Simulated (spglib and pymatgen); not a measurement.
## K$_{2}$ScPCO$_{7}$: one structure

Space group P2₁/m (No. 11); a = 5.7228 Å, b = 6.9110 Å, c = 9.7834 Å, α = γ = 90.00°, β = 90.98°

```csv
atom,site,symmetry,x,y,z
K,4f,1,0.2473,0.5167,0.2338
Sc,2e,m,0.7758,0.2500,0.3609
P,2e,m,0.2822,0.2500,0.5668
C,2e,m,0.7297,0.2500,0.0969
O,2e,m,0.2970,0.7500,0.0302
O,2e,m,0.9351,0.2500,0.1605
O,2e,m,0.5524,0.2500,0.1830
O,4f,1,0.2375,0.0642,0.6512
O,2e,m,0.1181,0.2500,0.4373
O,2e,m,0.5434,0.2500,0.5204
```

Problem. Which lines does a powder of this crystal give with neutron radiation (λ = 1.5401 Å)?

Solution. Simulated powder pattern, neutron, λ = 1.5401 Å (kinematic, ideal powder, no thermal factors, coherent scattering alone; the 30 strongest lines at most, above 1 %, up to 2θ = 90°):

```json
[
 {"2θ (°)": "9.03", "d (Å)": "9.782", "I/Imax (%)": "86", "hkl": "(001)"},
 {"2θ (°)": "15.68", "d (Å)": "5.644", "I/Imax (%)": "100", "hkl": "(011)"},
 {"2θ (°)": "17.80", "d (Å)": "4.976", "I/Imax (%)": "48", "hkl": "(-1 0 1)"},
 {"2θ (°)": "18.07", "d (Å)": "4.902", "I/Imax (%)": "37", "hkl": "(101)"},
 {"2θ (°)": "20.12", "d (Å)": "4.407", "I/Imax (%)": "62", "hkl": "(110)"},
 {"2θ (°)": "21.99", "d (Å)": "4.038", "I/Imax (%)": "55", "hkl": "(-1 1 1)"},
 {"2θ (°)": "24.11", "d (Å)": "3.687", "I/Imax (%)": "34", "hkl": "(102)"},
 {"2θ (°)": "25.75", "d (Å)": "3.456", "I/Imax (%)": "92", "hkl": "(020)"},
 {"2θ (°)": "31.23", "d (Å)": "2.861", "I/Imax (%)": "47", "hkl": "(200)"},
 {"2θ (°)": "31.48", "d (Å)": "2.838", "I/Imax (%)": "25", "hkl": "(-1 2 1)"},
 {"2θ (°)": "31.67", "d (Å)": "2.822", "I/Imax (%)": "41", "hkl": "(022)"},
 {"2θ (°)": "31.78", "d (Å)": "2.812", "I/Imax (%)": "27", "hkl": "(103)"},
 {"2θ (°)": "40.17", "d (Å)": "2.242", "I/Imax (%)": "60", "hkl": "(031)"},
 {"2θ (°)": "41.59", "d (Å)": "2.169", "I/Imax (%)": "26", "hkl": "(-2 0 3)"},
 {"2θ (°)": "42.24", "d (Å)": "2.137", "I/Imax (%)": "45", "hkl": "(130)"},
 {"2θ (°)": "42.34", "d (Å)": "2.132", "I/Imax (%)": "31", "hkl": "(203)"},
 {"2θ (°)": "48.89", "d (Å)": "1.861", "I/Imax (%)": "31", "hkl": "(-1 0 5)"},
 {"2θ (°)": "50.88", "d (Å)": "1.793", "I/Imax (%)": "40", "hkl": "(-1 3 3)"},
 {"2θ (°)": "51.68", "d (Å)": "1.767", "I/Imax (%)": "27", "hkl": "(302)"},
 {"2θ (°)": "52.94", "d (Å)": "1.728", "I/Imax (%)": "61", "hkl": "(040)"},
 {"2θ (°)": "54.61", "d (Å)": "1.679", "I/Imax (%)": "32", "hkl": "(232)"},
 {"2θ (°)": "56.98", "d (Å)": "1.614", "I/Imax (%)": "24", "hkl": "(-1 3 4)"},
 {"2θ (°)": "62.18", "d (Å)": "1.491", "I/Imax (%)": "34", "hkl": "(035)"},
 {"2θ (°)": "63.95", "d (Å)": "1.454", "I/Imax (%)": "27", "hkl": "(-2 3 4)"},
 {"2θ (°)": "69.79", "d (Å)": "1.346", "I/Imax (%)": "41", "hkl": "(-3 3 3)"},
 {"2θ (°)": "73.16", "d (Å)": "1.292", "I/Imax (%)": "24", "hkl": "(136)"},
 {"2θ (°)": "74.80", "d (Å)": "1.268", "I/Imax (%)": "24", "hkl": "(-1 2 7)+(341)"},
 {"2θ (°)": "79.19", "d (Å)": "1.208", "I/Imax (%)": "37", "hkl": "(-4 3 1)"},
 {"2θ (°)": "82.65", "d (Å)": "1.166", "I/Imax (%)": "26", "hkl": "(137)"},
 {"2θ (°)": "83.91", "d (Å)": "1.152", "I/Imax (%)": "29", "hkl": "(060)"}
]
```

The structure is the DFT-relaxed one (GGA, GGA+U or r2SCAN) of Materials Project entry mp-772763. Analysis: spglib and pymatgen, 0.01 Å.
